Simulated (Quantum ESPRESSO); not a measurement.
```xyz
4
Lattice="1.8409 1.0629 5.6147 -1.8409 1.0629 5.6147 0.0000 -2.1257 5.6147" Properties=species:S:1:pos:R:3 pbc="T T T"
Na     0.0000     0.0000     0.0000
La     0.0000     0.0000     8.4220
O      0.0000     0.0000     4.0208
O      0.0000     0.0000    12.8232
```
The geometry is a computed Materials Project entry, not a measured one. It is NaLaO2 in R-3m; whether this form has been observed was not checked. Stability against distortions was not tested. The run has no spin polarisation.

A lattice sum over point charges, one formal value an element (Na +1, La +3, O -2), with no Sternheimer factor, costs far less than a self-consistent run. Taken along the main axis of each site's self-consistent tensor, it gives:

```
site            V along that axis, point charges (a.u.)
--------------  ---------------------------------------
La (atom 2)                                       0.006
O (atoms 3, 4)                                   -0.022
```

Question: How do the values of the PAW reconstruction of the field gradient on a scalar-relativistic PBE ground state (a modified build of Quantum ESPRESSO, JTH datasets) compare?

Answer: 
| site | Vzz, PAW (a.u.) | PAW over point charges |
|---|---|---|
| La | 1.781 | 290 |
| O | 0.106 | -4.9 |
Along that axis the sign differs on O.  Cores are frozen. Against all-electron runs on small test molecules, this scheme's |Vzz| missed by −2 to +6 % on O. La had no test against all-electron runs. Spin–orbit coupling is left out, a limit on La.
